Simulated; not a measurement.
# 2H-VOSe monolayer in a perpendicular field, part 2 of 2

Wanted: the out-of-plane response of the 2H-VOSe monolayer. A positive field points along +c.

Plane-wave DFT, PBE-D3(BJ), built-in PAW.

So far. Step 2 (Relaxing the slab): The lattice constant a goes from 3.073 to 3.009 Å.

## 3. Atoms held, field 0

A sawtooth potential applies the field, turning back in the middle of the vacuum. With the dipole correction the typed value is the field outside the slab. The induced dipole is small, so the SCF threshold is tight.

The cell differs from the one that the last finished run ended in (c 36.838 → 20.694 Å).

File input.yaml:

```yaml
crystal:
  lattice:
    - [3.0088341319, 0.0, 0.0]
    - [-1.5044170659, 2.605726794, 0.0]
    - [0.0, 0.0, 20.6944917319]
  atoms:
    - { symbol: Se, position: [0.3333333333, 0.6666666667, 0.4348983351], spin: -0.03 }
    - { symbol: V, position: [0.0, 0.0, 0.5213452911], spin: 0.42 }
    - { symbol: O, position: [0.3333333333, 0.6666666667, 0.5651016649], spin: 0.05 }
magnetization:
  spin_polarized: true
kpoints:
  mp_grid: { grid: [18, 18, 1] }
  band_path:
    path: [[0, 0, 0], [0.5, 0, 0], [0.33333333, 0.33333333, 0], [0, 0, 0]]
    npoints: 16
hamiltonian:
  xc: pbe
  dispersion: d3bj
scf:
  occupations: { method: fermi_dirac, width: 0.02585 }
  convergence: { dr2_threshold: 1.0e-10 }
efield:
  axis: 3
  dipole_correction: true
  ramp_position: 0.97
  ramp_width: 0.06
  amplitude: 0
output:
  dos: { projected: true, e_range: [-6, 5] }
  write_potential: true
  write_density: true
  volumetric_format: npy
  elf: true
```

Run with:

```sh
dft run input.yaml --threads 2 --pin off --max-ram 3072MiB --backend cpu --events-out ev --progress --plain --runs-dir out
```

Numbers of over 12 decimals in the logs are rounded to 6 here.

The program printed:

```text
[...]
Crystal: 3 atoms, lattice volume = 162.249 Å³
Basis set: ecut = 420 eV, 3057 PW (Γ)
Bands: 22, of which v1, the nominal top of the filled ones, is band 18 counted from 1 (17 counted from 0)
Symmetry: 6 space group operations
k-points: 37 of 324 (time reversal used)
[...]
Starting moments: Σ|m| = 0.5 μB on 3 of 3 sites
[...]
SCF iter   1: F=—  HF=-8948.034964 eV  |F-HF|=—  |Δ(HF+E_count)|=         —  Δρ=2.21e-2 (↑2.21e-2 ↓2.03e-2)  dr2=3.83e0  dr2_m=7.97e-3  M=0.427 μB ∫|m|=0.434 μB  β_m=1.00  ethr=3.10e-3  p=0.000 e·Å  D=4.32e-7 V/Å  ΔV_dip=-0.00 eV  dr2_dipole=9.57e-2  V_vac-E_F(+/−)=5.83/5.83 eV  ⟨swp⟩=9.7  Hψ=9084  notcnv=0
[...]
efield: sawtooth ramp at fractional position 0.9700 (set: `efield.ramp_position`, or a place that a band, a saddle search or an elastic batch's reference lends), width 0.0600; the density the first Hamiltonian is built on has a dipole p = 0.000 e·Å; the dipole correction subtracts the counter field D = 4.32e-7 V/Å, which shifts the + side's vacuum level by -0.00 eV against the − side's; the planar-averaged density in the ramp window peaks in size at 9.4e-6 e/Å³
[...]
SCF iter   2: F=—  HF=-8949.534931 eV  |F-HF|=—  |Δ(HF+E_count)|=    1.50e0  Δρ=1.19e-2 (↑1.09e-2 ↓1.19e-2)  dr2=1.10e0  dr2_m=3.48e-3  M=0.510 μB ∫|m|=0.519 μB  β_m=0.44  ethr=3.10e-3  p=-0.015 e·Å  D=-1.62e-2 V/Å  ΔV_dip=0.33 eV  dr2_dipole=3.16e-2  V_vac-E_F(+/−)=5.28/4.95 eV  ⟨swp⟩=2.2  Hψ=3173  notcnv=0  defer=12
density mixer auto → msr1: a metal under ldos (density of states about μ 1.19 of a free-electron gas's, 12 screened modes)
SCF iter   3: F=—  HF=-8951.060397 eV  |F-HF|=—  |Δ(HF+E_count)|=    1.53e0  Δρ=6.36e-3 (↑4.79e-3 ↓6.36e-3)  dr2=1.19e-1  dr2_m=1.73e-2  M=0.610 μB ∫|m|=0.649 μB  β_m=0.62  ethr=3.10e-3  p=-0.019 e·Å  D=-2.12e-2 V/Å  ΔV_dip=0.44 eV  dr2_dipole=8.01e-3  V_vac-E_F(+/−)=4.98/4.55 eV  ⟨swp⟩=2.1  Hψ=2857  notcnv=0  defer=12
[...]
SCF iter  13: F=-8951.154941 eV  HF=-8951.154941 eV  |F-HF|=2.36e-11  |Δ(HF+E_count)|=  2.73e-11  Δρ=2.34e-8 (↑2.34e-8 ↓1.76e-8)  dr2=2.13e-12  dr2_m=1.05e-13  M=0.657 μB ∫|m|=0.759 μB  ethr=1.00e-12  p=-0.049 e·Å  D=-5.51e-2 V/Å  ΔV_dip=1.14 eV  dr2_dipole=2.57e-14  V_vac-E_F(+/−)=5.81/4.67 eV  ⟨swp⟩=3.2  Hψ=5170  notcnv=0
SCF 1 converged in 13 iterations: F = -8951.154941 eV  dr2 = 2.13e-12
[...]
NSCF: frozen V_eff on 49 k-points
efield: sawtooth ramp at fractional position 0.9700 (kept from the solve that this one continues, or follows in the run), width 0.0600; the density the first Hamiltonian is built on has a dipole p = -0.049 e·Å; the dipole correction subtracts the counter field D = -5.51e-2 V/Å, which shifts the + side's vacuum level by +1.14 eV against the − side's; the planar-averaged density in the ramp window peaks in size at 8.9e-6 e/Å³
SCF converged after 13 iterations
Magnetization: 0.6569 μB (17.8284 up, 17.1716 down)
Absolute magnetization: 0.7569 μB (∫|ρ↑−ρ↓|, with the PAW one-centre terms)
[...]
Per-site moments (μB) at R_I (Å): [(-0.035119, 1.028617), (0.434620, 0.808085), (0.056986, 0.808085)]
Free energy (F): -8951.154941 eV
[...]
Internal energy: -8951.150548 eV  (E = F + TS)
E sigma→0 (E₀):  -8951.152744 eV
Entropy (-TS):   -0.004393 eV (-1.464 meV/atom)
Fermi energy:    -0.739371 eV
Dipole field:    D = -0.055055 V/Å  (p = -0.049365 e·Å, saw-weighted, corrected)
Work function:   Φ+ = 5.8072 eV   Φ− = 4.6679 eV
Levels:          The Fermi level and band energies are counted from a zero that moves with the ramp; work functions are not
[...]
--- Band table (eV; the first three rows and the last of 74) ---
  k-point 0 ↑: bands = [... 14 lower, -4.2354, -1.5295, -1.5295, 0.0668, 1.5354, 1.5354, 2.4199, 2.4199]
  k-point 1 ↑: bands = [... 14 lower, -4.1828, -1.6207, -1.5646, 0.0220, 1.4852, 1.5499, 2.1211, 2.3604]
  k-point 2 ↑: bands = [... 14 lower, -4.0452, -1.9225, -1.6559, -0.1384, 1.2363, 1.5548, 1.6659, 2.2318]
  k-point 36 ↓: bands = [... 14 lower, -5.3478, -5.0134, -2.6295, -0.9202, 0.3422, 1.2563, 1.9420, 2.0856]
```

Wall time 22 s (2 threads of Arm Neoverse V2, shared host); peak memory 0.61 GiB; 43 s of CPU time.

This step gave:

* energy at zero smearing: -8951.1527 eV
* total moment: 0.6569 μB
* site moments: -0.03512, 0.4346, 0.05699 μB
* work function, upper face: 5.807 eV
* work function, lower face: 4.668 eV
* dipole along the normal: -0.04936 e·Å
* step between the vacuum levels: 1.139 eV

Running mean over a fixed 2.7 Å (it still follows the layers) of the planar mean; the ramp of the sawtooth is left out. The electron's electrostatic potential energy less the Fermi level by z:

| z (Å) | electron's electrostatic potential energy less the Fermi level (eV) |
| --- | --- |
| 3.0 | 4.67 |
| 3.5 | 4.67 |
| 4.0 | 4.67 |
| 4.5 | 4.67 |
| 5.0 | 4.67 |
| 5.5 | 4.66 |
| 6.0 | 4.61 |
| 6.5 | 4.40 |
| 7.0 | 3.45 |
| 7.5 | 1.51 |
| 8.0 | -0.624 |
| 8.5 | -2.53 |
| 9.0 | -4.52 |
| 9.5 | -6.92 |
| 10.0 | -8.37 |
| 10.5 | -8.87 |
| 11.0 | -7.86 |
| 11.5 | -6.03 |
| 12.0 | -3.24 |
| 12.5 | -0.0601 |
| 13.0 | 3.14 |
| 13.5 | 5.20 |
| 14.0 | 5.72 |
| 14.5 | 5.79 |
| 15.0 | 5.80 |
| 15.5 | 5.81 |
| 16.0 | 5.81 |
| 16.5 | 5.81 |
| 17.0 | 5.81 |
| 17.5 | 5.81 |

The density of states has structure finer than the step of the table below, so its rows give means over 0.2 eV, whole bins alone (the curve runs from -6 to 1.99 eV). Peaks (eV: height): total -5.89: 6.33, -5.83: 5.94, -5.75: 6.16, -4.87: 9.93, -4.73: 10.5, 1.39: 10.9, 1.80: 5.60; up -5.89: 4.02, -4.87: 7.65, -2.31: 2.63, -2.22: 2.67, -0.46: 4.59, 0.95: 2.66, 1.28: 3.47; down -5.83: 4.05, -5.75: 5.33, -4.73: 9.19, -4.46: 3.20, 0.07: 4.77, 1.39: 9.31, 1.80: 5.16.

Density of states against energy, zero at the Fermi level; means over each step; values in states/eV a cell:

| energy (eV) | total | up | down |
| --- | --- | --- | --- |
| -5.8 | 5.00 | 1.74 | 3.25 |
| -5.6 | 2.62 | 1.54 | 1.08 |
| -5.4 | 3.16 | 1.63 | 1.53 |
| -5.2 | 1.48 | 0.348 | 1.13 |
| -5.0 | 3.20 | 2.62 | 0.585 |
| -4.8 | 6.63 | 2.69 | 3.94 |
| -4.6 | 3.33 | 1.63 | 1.70 |
| -4.4 | 2.30 | 0.774 | 1.52 |
| -4.2 | 1.16 | 0.485 | 0.673 |
| -4.0 | 0.717 | 0.340 | 0.378 |
| -3.8 | 0.607 | 0.302 | 0.305 |
| -3.6 | 0.570 | 0.287 | 0.282 |
| -3.4 | 0.878 | 0.511 | 0.367 |
| -3.2 | 1.19 | 0.644 | 0.549 |
| -3.0 | 1.45 | 0.710 | 0.740 |
| -2.8 | 0.733 | 0.294 | 0.439 |
| -2.6 | 2.31 | 1.42 | 0.889 |
| -2.4 | 2.69 | 1.52 | 1.16 |
| -2.2 | 2.45 | 1.20 | 1.25 |
| -2.0 | 3.02 | 1.29 | 1.73 |
| -1.8 | 0.962 | 0.473 | 0.489 |
| -1.6 | 0.969 | 0.530 | 0.439 |
| -1.4 | 1.40 | 0.879 | 0.522 |
| -1.2 | 1.70 | 0.892 | 0.807 |
| -1.0 | 1.14 | 0.529 | 0.616 |
| -0.8 | 0.842 | 0.371 | 0.471 |
| -0.6 | 1.38 | 0.974 | 0.410 |
| -0.4 | 2.55 | 2.43 | 0.126 |
| -0.2 | 0.647 | 0.437 | 0.210 |
| 0.0 | 2.37 | 0.280 | 2.09 |
| 0.2 | 1.68 | 0.217 | 1.47 |
| 0.4 | 0.727 | 0.361 | 0.366 |
| 0.6 | 1.29 | 1.04 | 0.257 |
| 0.8 | 1.72 | 1.52 | 0.203 |
| 1.0 | 1.76 | 1.52 | 0.240 |
| 1.2 | 3.28 | 1.97 | 1.32 |
| 1.4 | 4.65 | 1.64 | 3.01 |
| 1.6 | 1.44 | 0.808 | 0.636 |
| 1.8 | 3.18 | 0.440 | 2.74 |

Projected DOS per atom over height of the atomic layer and energy from the Fermi level. Layers: Se V O from below.

Values in states/eV, 22 rows by 3 columns, each cell a mean:
```
0.53 1.82 0.15
0.59 2.42 0.21
0.37 1.83 0.15
0.14 1.27 0.15
0.06 0.66 0.14
0.14 1.60 0.29
0.16 1.32 0.30
0.20 0.76 0.04
0.55 0.79 0.04
0.63 0.56 0.07
0.79 0.44 0.24
1.37 0.66 0.48
1.30 0.48 0.41
0.68 0.23 0.22
0.68 0.19 0.20
0.41 0.09 0.09
0.42 0.07 0.22
0.53 0.18 1.33
0.63 1.05 3.44
0.32 0.58 1.35
0.78 0.68 1.42
0.98 1.00 2.15
```
Columns: height of the atomic layer (Å) from 9 to 11.7 (not evenly spaced); rows upwards: energy from the Fermi level (eV) from -5.96 to 1.96.

Projected DOS per atom, spin up over height of the atomic layer and energy from the Fermi level. Layers: Se V O from below.

Ten even steps from '0' (0.01 states/eV) to '9' (1.56 states/eV), each cell a mean:
```
010
160
170
070
010
010
071
020
120
220
110
421
411
100
200
100
100
102
129
025
224
225
```
Columns: height of the atomic layer (Å) from 9 to 11.7 (not evenly spaced); rows upwards: energy from the Fermi level (eV) from -5.96 to 1.96.

Projected DOS per atom, spin down over height of the atomic layer and energy from the Fermi level. Layers: Se V O from below.

Values in states/eV, 22 rows by 3 columns, each cell a mean:
```
0.38 1.58 0.10
0.27 1.45 0.12
0.05 0.60 0.06
0.01 0.16 0.05
0.03 0.37 0.08
0.12 1.40 0.23
0.03 0.10 0.00
0.14 0.30 0.00
0.35 0.33 0.02
0.28 0.18 0.03
0.50 0.23 0.17
0.68 0.28 0.23
0.56 0.18 0.19
0.37 0.11 0.13
0.31 0.08 0.09
0.20 0.04 0.05
0.22 0.03 0.13
0.28 0.12 0.88
0.34 0.62 1.88
0.17 0.19 0.44
0.37 0.29 0.65
0.54 0.55 1.26
```
Columns: height of the atomic layer (Å) from 9 to 11.7 (not evenly spaced); rows upwards: energy from the Fermi level (eV) from -5.96 to 1.96.

Deep bands are left out, so band numbers here count from the lowest band kept and differ from the log's. Electronic bands along the path, in eV, zero at the Fermi level; # counts the bands kept:

| point | up #5 | up #6 | up #7 | up #8 | down #5 | down #6 | down #7 | down #8 |
| --- | --- | --- | --- | --- | --- | --- | --- | --- |
| Γ | -0.79 | -0.79 | 0.81 | 2.27 | -0.41 | -0.41 | 1.36 | 2.58 |
| halfway | -2.71 | -1.17 | -0.21 | 1.09 | -2.62 | -0.90 | 0.32 | 1.47 |
| M | -2.31 | -1.20 | -0.41 | 0.75 | -2.17 | -1.10 | 0.11 | 1.33 |
| halfway | -3.00 | -2.11 | -0.45 | 0.57 | -2.92 | -2.00 | 0.11 | 1.18 |
| K | -4.35 | -2.00 | -0.76 | 0.43 | -4.27 | -1.89 | -0.18 | 1.08 |
| halfway | -2.65 | -1.85 | -0.30 | 0.98 | -2.54 | -1.68 | 0.23 | 1.38 |
| Γ | -0.79 | -0.79 | 0.81 | 2.27 | -0.41 | -0.41 | 1.36 | 2.58 |

Spin density in the ca plane at fractional y = 0.667, with atoms of Se and O within 0.2 Å of it.

Ten even steps from '0' (-0.94 × 1e-2 e/Å³) to '9' (7.77 × 1e-2 e/Å³), each cell a mean:
```
11111111111111000012695211111111111111111111
11111111111111000012695211111111111111111111
11111111111110000012452111111111111111111111
11111111111100000001211232111111111111111111
11111111111100001000115883111111111111111111
11111111111100012000016994111111111111111111
11111111111100000001112332111111111111111111
11111111111110000012442111111111111111111111
```
Columns run along c (16.0 Å, from fractional 0.16 to 0.93 of the cell), rows up along a (3.0 Å). Atoms in or near the plane, at fractional coordinates: Se at (0.43, 0.33), O at (0.57, 0.33).

ELF in the ca plane at fractional y = 0.667, with atoms of Se and O within 0.2 Å of it. It is the smooth field of the valence electrons, not physical close to the nuclei.

Ten even steps from '0' (0.00) to '9' (0.89), each cell a mean:
```
00000000000000001233442112111000000000000000
00000000000000000123332112100000000000000000
00000000000000024677776211255420000000000000
00000000000001368998787414889852000000000000
00000000000002479995367426858974100000000000
00000000000002589994257426858974100000000000
00000000000001368997687414889863000000000000
00000000000000125788886311366521000000000000
```
Columns run along c (16.0 Å, from fractional 0.09 to 0.86 of the cell), rows up along a (3.0 Å). Atoms in or near the plane, at fractional coordinates: Se at (0.43, 0.33), O at (0.57, 0.33).

Valence density in the ca plane at fractional y = 0.667, with atoms of Se and O within 0.2 Å of it. It is the smooth field of the valence electrons, not physical close to the nuclei.

Values in e/Å³, 5 rows by 16 columns, each cell a mean:
```
 0  0  0  0  0  0  0  0  0  0  0  0  0  0  0  0
 0  0  0  0  0  0  0  1  0  0  0  0  0  0  0  0
 0  0  0  0  0  0  1  9  0  2  2  0  0  0  0  0
 0  0  0  0  0  0  2 15  1  2  3  0  0  0  0  0
 0  0  0  0  0  0  0  1  0  1  1  0  0  0  0  0
```
Columns run along c (16.0 Å, from fractional 0.09 to 0.86 of the cell), rows up along a (3.0 Å). Atoms in or near the plane, at fractional coordinates: Se at (0.43, 0.33), O at (0.57, 0.33).

The work function of the upper face is 5.81 eV.

## 4. Single point, field 0.1 V/Å

input.yaml, as its differences from that of step 3:

```diff
@@ -27,5 +27,4 @@
   ramp_width: 0.06
-  amplitude: 0
+  amplitude: 0.1
 output:
-  dos: { projected: true, e_range: [-6, 5] }
   write_potential: true
@@ -33,2 +32 @@
   volumetric_format: npy
-  elf: true
```

The program printed:

```text
[...]
Crystal: 3 atoms, lattice volume = 162.249 Å³
Basis set: ecut = 420 eV, 3057 PW (Γ)
Bands: 22, of which v1, the nominal top of the filled ones, is band 18 counted from 1 (17 counted from 0)
Symmetry: 6 space group operations
k-points: 37 of 324 (time reversal used)
[...]
Starting moments: Σ|m| = 0.5 μB on 3 of 3 sites
[...]
k-point 0 ↑: bands = [... 14 lower, -4.2678, -1.5548, -1.5548, 0.0478, 1.5125, 1.5125, 2.3899, 2.3899]
  k-point 1 ↑: bands = [... 14 lower, -4.2153, -1.6462, -1.5900, 0.0026, 1.4623, 1.5269, 2.0903, 2.3305]
  k-point 2 ↑: bands = [... 14 lower, -4.0775, -1.9487, -1.6815, -0.1587, 1.2089, 1.5315, 1.6418, 2.2023]
  k-point 36 ↓: bands = [... 14 lower, -5.3672, -5.0332, -2.6563, -0.9465, 0.3171, 1.2277, 1.9160, 2.0565]
[key lines of the parts left out:]
SCF converged after 13 iterations
Magnetization: 0.6564 μB (17.8282 up, 17.1718 down)
Free energy (F): -8951.150966 eV
Fermi energy:    -0.763152 eV
Dipole field:    D = -0.033589 V/Å  (p = -0.030117 e·Å, saw-weighted, corrected)
```

Run time: 22 s. Hardware: 2 threads; peak memory 0.61 GiB.

The dipole is -0.0301 e·Å, 0.0192 e·Å from its value without field.

## 5. Single point, field -0.1 V/Å

input.yaml, as its differences from that of step 4:

```diff
@@ -27,3 +27,3 @@
   ramp_width: 0.06
-  amplitude: 0.1
+  amplitude: -0.1
 output:
```

The program printed:

```text
[...]
Crystal: 3 atoms, lattice volume = 162.249 Å³
Basis set: ecut = 420 eV, 3057 PW (Γ)
Bands: 22, of which v1, the nominal top of the filled ones, is band 18 counted from 1 (17 counted from 0)
Symmetry: 6 space group operations
k-points: 37 of 324 (time reversal used)
[...]
Starting moments: Σ|m| = 0.5 μB on 3 of 3 sites
[...]
k-point 0 ↑: bands = [... 14 lower, -4.2036, -1.5049, -1.5049, 0.0850, 1.5576, 1.5576, 2.4492, 2.4492]
  k-point 1 ↑: bands = [... 14 lower, -4.1510, -1.5958, -1.5399, 0.0406, 1.5073, 1.5722, 2.1508, 2.3897]
  k-point 2 ↑: bands = [... 14 lower, -4.0135, -1.8969, -1.6308, -0.1187, 1.2630, 1.5774, 1.6894, 2.2607]
  k-point 36 ↓: bands = [... 14 lower, -5.3292, -4.9942, -2.6032, -0.8947, 0.3666, 1.2842, 1.9672, 2.1141]
[key lines of the parts left out:]
SCF converged after 13 iterations
Magnetization: 0.6573 μB (17.8287 up, 17.1713 down)
Free energy (F): -8951.160838 eV
Fermi energy:    -0.716245 eV
Dipole field:    D = -0.076493 V/Å  (p = -0.068587 e·Å, saw-weighted, corrected)
```

It took 22 s on 2 threads; peak memory 0.61 GiB; 43 s of CPU time.

The dipole is -0.0686 e·Å, -0.0192 e·Å from its value without field.

## 6. Response, atoms held

This step: plane-wave DFT, PBE-D3(BJ), built-in PAW; response to a field along the normal, atoms held.

The dipoles give the slope, and the difference of two potentials shows where the field is screened.

This step gave:

```
equivalent conductor thickness p/(ε₀AE) : 4.439 Å
distance between the outer atoms        : 2.694 Å
```

Dipole of the cell against applied field:

| applied field (V/Å) | dipole of the cell (e·Å) |
| --- | --- |
| -0.1000 | -0.0686 |
| 0.0000 | -0.0494 |
| 0.1000 | -0.0301 |

The total moment stays at 0.657 μB for applied field from -0.1 to 0.1 V/Å.

Local field over the applied field, running mean. From the potentials at -0.1 and 0.1 V/Å; running mean over 2.5 Å. Table of local field over applied field by z:

| z (Å) | local field over applied field |
| --- | --- |
| 4.02 | 1.000 |
| 4.31 | 0.999 |
| 4.74 | 0.998 |
| 5.03 | 0.995 |
| 5.46 | 0.987 |
| 5.75 | 0.976 |
| 6.04 | 0.957 |
| 6.47 | 0.902 |
| 6.75 | 0.841 |
| 7.04 | 0.760 |
| 7.47 | 0.615 |
| 7.76 | 0.513 |
| 8.19 | 0.356 |
| 8.48 | 0.254 |
| 8.77 | 0.167 |
| 9.20 | 0.0835 |
| 9.48 | 0.0585 |
| 9.77 | 0.0441 |
| 10.20 | 0.0391 |
| 10.49 | 0.0557 |
| 10.92 | 0.113 |
| 11.21 | 0.176 |
| 11.50 | 0.252 |
| 11.93 | 0.383 |
| 12.22 | 0.483 |
| 12.50 | 0.589 |
| 12.93 | 0.736 |
| 13.22 | 0.821 |
| 13.65 | 0.918 |
| 13.94 | 0.956 |
| 14.23 | 0.978 |
| 14.66 | 0.992 |
| 14.95 | 0.996 |
| 15.23 | 0.998 |
| 15.66 | 0.999 |
| 15.95 | 1.000 |
| 16.38 | 1.000 |
| 16.67 | 1.000 |

Electrons, planar mean, per unit field. The induced electron density by z:

z (Å), induced electron density (e/Å³ per V/Å) and a bar from the least value:
```
     4.02    0.00000 ###############
     4.46    0.00000 ###############
     4.89    0.00001 ###############
     5.32    0.00004 ###############
     5.75    0.00011 ################
     6.18    0.00027 ################
     6.61    0.00066 ##################
     7.04    0.00146 #####################
     7.47    0.00280 ##########################
     7.90    0.00372 ##############################
     8.34    0.00213 ########################
     8.77    0.00085 ###################
     9.20    0.00107 ####################
     9.63    0.00014 ################
    10.06   -0.00153 #########
    10.63    0.00086 ###################
    11.07   -0.00015 ###############
    11.50   -0.00217 #######
    11.93   -0.00216 #######
    12.36   -0.00386 
    12.79   -0.00236 ######
    13.22   -0.00100 ###########
    13.65   -0.00037 ##############
    14.08   -0.00013 ###############
    14.51   -0.00004 ###############
    14.95   -0.00001 ###############
    15.38    0.00000 ###############
    15.81    0.00000 ###############
    16.24    0.00000 ###############
    16.67    0.00000 ###############
```

By hand: between -0.1 and 0.1 V/Å the dipole changes by 0.03847 e·Å, a slope of 0.1923 e·Å²/V. A perfect conductor of thickness t has p = ε₀AEt, so t = 180.95 × 0.1923 / 7.840 = 4.44 Å (e/ε₀ = 180.95 V·Å, A in Å²).

The induced dipole is that of a conductor 4.44 Å thick.

## 7. Results

```yaml
gap_without_field: none
work_function_upper_face: 5.81 eV
step_between_the_vacuum_levels: 1.14 eV
equivalent_conductor_thickness_atoms_held: 4.44 Å
```

In words: The induced dipole equals that of a perfect conductor 4.44 Å thick, while the outer atoms lie 2.69 Å apart. The two faces differ: the vacuum level above lies 1.14 eV higher than the one below. There is no gap over 0.03 eV, with or without the field. For an open d or f shell that can be the fault of a semilocal functional without a Hubbard term. The magnetic order is the one reached from the typed start; other orders were not compared. Spin-orbit coupling is left out.

[Logs are printed without paths, hosts, clocks, repeated set-up lines and the standing remarks that a program may print on its own settings, such as how far it seeks lower states.]

[Hosts, paths, dates, database ids (printed as entryN), source tags and the programs' standing remarks are cut or masked in the printed files.]

[Maps of the electrostatic potential energy from the program leave out the sawtooth potential of an applied field or a dipole correction, so their vacuum need not be flat; planar profiles and work functions include it.]
